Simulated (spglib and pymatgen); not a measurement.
Space group R-3m, hexagonal axes (No. 166); a = 5.8802 Å, b = 5.8802 Å, c = 14.0939 Å, α = 90.00°, β = 90.00°, γ = 120.00°

```
atom  site  symmetry       x       y       z
----  ----  --------  ------  ------  ------
La      6c        3m  0.0000  0.0000  0.3811
Mg      3a       -3m  0.0000  0.0000  0.0000
Al      9d      .2/m  0.5000  0.5000  0.5000
```

In the conventional cell, repeated periodically, the Mg atom at (0.0000, 0.0000, 0.0000) of the first cell is removed; no atom relaxes.

Question: Which space group has the crystal after this change?

Answer: Trigonal, point group -3m (order 12, from 12), Pearson symbol hP17. (No energy is implied.) Sites in one of the equivalent settings:

Space group P-3m1 (No. 164); a = b = 5.8802 Å, c = 14.0939 Å, α = β = 90.00°, γ = 120.00°

```
atom  site  symmetry       x       y       z
----  ----  --------  ------  ------  ------
La      2d       3m.  0.3333  0.6667  0.2855
La      2d       3m.  0.3333  0.6667  0.0478
Al      6i       .m.  0.3333  0.1667  0.1667
La      2c       3m.  0.0000  0.0000  0.3811
Mg      2d       3m.  0.6667  0.3333  0.3333
Al      3f     .2/m.  0.5000  0.5000  0.5000
```

The structure is the DFT-relaxed one (GGA, GGA+U or r2SCAN) of Materials Project entry mp-1223215. By spglib and pymatgen, symprec 0.01 Å.
